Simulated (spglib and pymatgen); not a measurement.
# SmGePd: one structure

Data:

```
SmGePd
1.0
   21.53013     0.00000     0.00000
    0.00000     4.44583     0.00000
    0.00000     0.00000     7.63380
Sm Ge Pd
12 12 12
Direct
  0.33300   0.25000   0.70930
  0.66700   0.75000   0.29070
  0.16700   0.75000   0.20930
  0.83300   0.25000   0.79070
  0.16600   0.25000   0.79090
  0.83400   0.75000   0.20910
  0.33400   0.75000   0.29090
  0.66600   0.25000   0.70910
  0.00120   0.25000   0.71670
  0.99880   0.75000   0.28330
  0.49880   0.75000   0.21670
  0.50120   0.25000   0.78330
  0.07290   0.25000   0.09150
  0.92710   0.75000   0.90850
  0.42710   0.75000   0.59150
  0.57290   0.25000   0.40850
  0.26900   0.25000   0.08630
  0.73100   0.75000   0.91370
  0.23100   0.75000   0.58630
  0.76900   0.25000   0.41370
  0.39730   0.25000   0.08750
  0.60270   0.75000   0.91250
  0.10270   0.75000   0.58750
  0.89730   0.25000   0.41250
  0.23730   0.25000   0.41770
  0.76270   0.75000   0.58230
  0.26270   0.75000   0.91770
  0.73730   0.25000   0.08230
  0.43590   0.25000   0.41700
  0.56410   0.75000   0.58300
  0.06410   0.75000   0.91700
  0.93590   0.25000   0.08300
  0.09360   0.25000   0.42170
  0.90640   0.75000   0.57830
  0.40640   0.75000   0.92170
  0.59360   0.25000   0.07830
```

Problem. Find the space group, the conventional cell and the occupied Wyckoff positions.

Solution. Orthorhombic, point group mmm, Pearson symbol oP36; the primitive cell holds 36 atoms. Sites, in one of the equivalent choices of origin:

Space group Pnma (No. 62); a = 21.530 Å, b = 4.446 Å, c = 7.634 Å, α = 90.00°, β = 90.00°, γ = 90.00°

```
atom  site  symmetry       x       y       z
----  ----  --------  ------  ------  ------
Sm      4c       .m.  0.1670  0.7500  0.2093
Sm      4c       .m.  0.1660  0.2500  0.7909
Sm      4c       .m.  0.0012  0.2500  0.7167
Ge      4c       .m.  0.0729  0.2500  0.0915
Ge      4c       .m.  0.2690  0.2500  0.0863
Ge      4c       .m.  0.3973  0.2500  0.0875
Pd      4c       .m.  0.2373  0.2500  0.4177
Pd      4c       .m.  0.4359  0.2500  0.4170
Pd      4c       .m.  0.0936  0.2500  0.4217
```

Coordinates from mp-1208689 of the Materials Project (computed, not measured). By spglib and pymatgen, symprec 0.01 Å.
